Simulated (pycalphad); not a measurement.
Source of the numbers: pycalphad with the COST 507 light-alloy database (1999); pressure 1 atm. These are 1990s assessments: newer ones move some temperatures and phases. Amounts are mole fractions of atoms.

Task: Give the equilibrium state of Al-85.05Sn (at.%) at 600 K.

Result: liquid, fraction 0.904, with 94.1 Sn at.%; fcc, fraction 0.096, with 0.02 Sn at.%.

Task: Give the equilibrium state of Al-85.05Sn (at.%) at 400 K.

Result: 
```
T = 400.00 K, P = 101325 Pa, N = 1 mol of atoms
G = -19536 J/mol, H = 2842 J/mol, S = 55.94 J/(mol K)  (SER reference)
chemical potentials (J/mol): Al -11710, Sn -20911
phase             fraction      x(Al)      x(Sn)
BCT_A5              0.8524     0.0022     0.9978
FCC_A1              0.1476     1.0000   1.76e-06
```

FCC_A1 is fcc; BCT_A5 is bct (Sn).
